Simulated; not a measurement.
# Short convergence ladders for Nb3Sn (Pmm2, 8 atoms in the cell)

```
Nb3Sn
1.0
    5.30587     0.00000     0.00000
    0.00000     5.30587     0.00000
    0.00000     0.00000     5.30587
Nb Sn
6 2
Direct
  0.25942   0.00000   0.50000
  0.50000   0.25000   0.00000
  0.50000   0.75000   0.00000
  0.75000   0.00000   0.50000
  0.00000   0.50000   0.75000
  0.00000   0.50000   0.25000
  0.50000   0.50000   0.50000
  0.00000   0.00000   0.00000
```

Base method: PBE (plane waves, PAW).

Base settings: basis.ecutwfc = 420 eV; kpoints.mp_grid.grid = 3 3 3; hamiltonian.xc = pbe; hamiltonian.pseudopotentials = {kind: paw} (the program's default PAW files); scf.occupations.method = fermi_dirac; scf.occupations.width = 0.1 eV.

The count of work is k-points × plane waves × bands × iterations; it is no time. Core times come from one kind of shared machine, to one figure; runs under 30 s give none.

**The cutoff for other potential files**

Level: DFT, PBE, plane waves, harder PAW files (source: dft).

In this ladder: hamiltonian.pseudopotentials = {kind: paw, source: dft}.

The second cell is the first with its lattice scaled by 0.98.

The mesh stays at the base's, so the ladder's end is converged at best in this setting alone.

The first pressure column holds the program's estimate of the finite-basis (Pulay) stress, which hides part of the cutoff error; the other is without it.

```csv
basis.ecutwfc,free energy less the last step's (meV/atom),energy of the compressed cell less the first (meV/atom),pressure (GPa),pressure without the Pulay estimate (GPa),largest difference of a force vector from the last step's (eV/Å),count of work / last
320 eV,4976.59,101.56,-0.53,-233.75,0.013,0.11
390 eV,796.78,23.98,1.28,-47.59,0.013,0.14
495 eV,34.74,47.79,1.29,-1.96,0.000,0.21
600 eV,0.71,47.05,1.30,1.21,0.000,0.28
710 eV,0.12,47.05,1.30,1.30,0.000,0.36
850 eV,0.05,47.05,1.30,1.30,0.000,0.47
1060 eV,0.02,47.05,1.30,1.30,0.000,0.66
1415 eV,0.00,47.05,1.30,1.30,0.000,1.0
```

Coarsest basis.ecutwfc that holds the forces within 0.005 eV/Å of the last step, with all finer ones: 495 eV, at 0.21 of the last step's count of work; the step before is off by 0.013 eV/Å.

Coarsest basis.ecutwfc that holds the energy of the compressed cell less the first within 1 meV/atom of the last step, with all finer ones: 495 eV, at 0.21 of the last step's count of work; the step before is off by 23 meV/atom.

Coarsest basis.ecutwfc that holds the pressure without the Pulay estimate within 0.2 GPa of the last step, with all finer ones: 600 eV, at 0.28 of the last step's count of work; the step before is off by 3.3 GPa.

The energy difference between the two cells stays within 1 meV/atom of the last step's from 495 eV on, the total only from 600 eV on: much of the error is common to both cells and cancels.

At the lowest cutoff the pressure without the Pulay estimate lies 235 GPa under the last step's, the usual sign of Pulay stress in an incomplete plane-wave basis.

**The cutoff for other potential files**

Level: DFT, PBE, plane waves, norm-conserving files (source: dft).

In this ladder: hamiltonian.pseudopotentials = {kind: nc, source: dft}.

The second cell is the first with its lattice scaled by 0.98.

The mesh stays at the base's, so the ladder's end is converged at best in this setting alone.

The first pressure column holds the program's estimate of the finite-basis (Pulay) stress, which hides part of the cutoff error; the other is without it.

```tsv
basis.ecutwfc	free energy less the last step's (meV/atom)	energy of the compressed cell less the first (meV/atom)	pressure (GPa)	pressure without the Pulay estimate (GPa)	largest difference of a force vector from the last step's (eV/Å)	count of work / last	core time / last (rough)
500 eV	7700.35	63.16	0.23	-261.56	0.052	0.12	–
615 eV	1723.07	47.56	0.93	-82.87	0.003	0.16	–
780 eV	159.06	45.59	1.30	-9.28	0.004	0.20	–
950 eV	11.12	47.34	1.33	0.32	0.000	0.28	0.3
1115 eV	0.97	47.34	1.34	1.30	0.000	0.35	0.3
1340 eV	0.68	47.33	1.34	1.33	0.000	0.47	0.5
1675 eV	0.33	47.31	1.34	1.33	0.000	0.72	0.9
2230 eV	0.00	47.29	1.33	1.33	0.000	1.0	1
```

Coarsest basis.ecutwfc that holds the energy of the compressed cell less the first within 0.2 meV/atom of the last step, with all finer ones: 950 eV, at 0.28 of the last step's count of work and about 0.3 of the last step's time; the step before is off by 1.7 meV/atom.

Coarsest basis.ecutwfc that holds the pressure without the Pulay estimate within 0.1 GPa of the last step, with all finer ones: 1115 eV, at 0.35 of the last step's count of work and about 0.3 of the last step's time; the step before is off by 1.0 GPa.

Coarsest basis.ecutwfc that holds the free energy within 5 meV/atom of the last step, with all finer ones: 1115 eV, at 0.35 of the last step's count of work and about 0.3 of the last step's time; the step before is off by 11 meV/atom.

The energy difference between the two cells stays within 1 meV/atom of the last step's from 950 eV on, the total only from 1115 eV on: much of the error is common to both cells and cancels.

At the lowest cutoff the pressure without the Pulay estimate lies 263 GPa under the last step's, the usual sign of Pulay stress in an incomplete plane-wave basis.

**The relaxed cell against the cutoff**

On Nb₃Sn (Pm-3n, 8 atoms in the cell): atoms on their sites.

In this ladder: relax = cell and atoms.

The mesh stays at the base's, so the ladder's end is converged at best in this setting alone.

```tsv
basis.ecutwfc	relaxed volume (Å³/atom)	relaxation steps
210 eV	18.770	20
250 eV	18.917	12
295 eV	18.823	6
355 eV	18.819	4
420 eV	18.819	4
505 eV	18.818	4
630 eV	18.817	4
840 eV	18.817	4
```

Coarsest basis.ecutwfc that holds the relaxed volume within 0.038 Å³/atom of the last step, with all finer ones: 295 eV; the step before is off by 0.099 Å³/atom.

At the lowest cutoff the cell relaxes to a volume 0.2 % smaller than at the highest. The program relaxes on a stress corrected for the finite basis.

On the base run: the starting cell has typed, rounded lattice constants, without a prior relaxation at this level. Its lattice was rescaled by up to half a per cent. One atom was moved a little off its site on purpose. Spin polarisation is off. Without a gap this mesh is coarse (it stands for a supercell whose shortest vector is 16 Å).

Keys are those of the program.
